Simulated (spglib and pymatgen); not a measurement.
# Zr₄(AlC₂)₃ in P6₃/mmc

Space group P6₃/mmc (No. 194); a = b = 3.347 Å, c = 33.037 Å, α = β = 90.00°, γ = 120.00°

```
atom  site  symmetry       x       y       z
----  ----  --------  ------  ------  ------
Zr      4f       3m.  0.3333  0.6667  0.0401
Zr      4e       3m.  0.0000  0.0000  0.1208
Al      4f       3m.  0.6667  0.3333  0.1893
Al      2c      -6m2  0.3333  0.6667  0.2500
C       4f       3m.  0.6667  0.3333  0.0832
C       4f       3m.  0.3333  0.6667  0.1685
C       2d      -6m2  0.6667  0.3333  0.2500
C       2a      -3m.  0.0000  0.0000  0.0000
```

List all atoms of the conventional cell.

26 atoms, in fractional coordinates:

| atom | x | y | z |
|---|---|---|---|
| Zr | 0.3333 | 0.6667 | 0.0401 |
| Zr | 0.3333 | 0.6667 | 0.4599 |
| Zr | 0.6667 | 0.3333 | 0.5401 |
| Zr | 0.6667 | 0.3333 | 0.9599 |
| Zr | 0.0000 | 0.0000 | 0.1208 |
| Zr | 0.0000 | 0.0000 | 0.3792 |
| Zr | 0.0000 | 0.0000 | 0.6208 |
| Zr | 0.0000 | 0.0000 | 0.8792 |
| Al | 0.3333 | 0.6667 | 0.6893 |
| Al | 0.3333 | 0.6667 | 0.8107 |
| Al | 0.6667 | 0.3333 | 0.1893 |
| Al | 0.6667 | 0.3333 | 0.3107 |
| Al | 0.3333 | 0.6667 | 0.2500 |
| Al | 0.6667 | 0.3333 | 0.7500 |
| C | 0.3333 | 0.6667 | 0.5832 |
| C | 0.3333 | 0.6667 | 0.9168 |
| C | 0.6667 | 0.3333 | 0.0832 |
| C | 0.6667 | 0.3333 | 0.4168 |
| C | 0.3333 | 0.6667 | 0.1685 |
| C | 0.3333 | 0.6667 | 0.3315 |
| C | 0.6667 | 0.3333 | 0.6685 |
| C | 0.6667 | 0.3333 | 0.8315 |
| C | 0.3333 | 0.6667 | 0.7500 |
| C | 0.6667 | 0.3333 | 0.2500 |
| C | 0.0000 | 0.0000 | 0.0000 |
| C | 0.0000 | 0.0000 | 0.5000 |

Structure: Materials Project mp-569326, relaxed with DFT. Analysis: spglib and pymatgen, 0.01 Å.
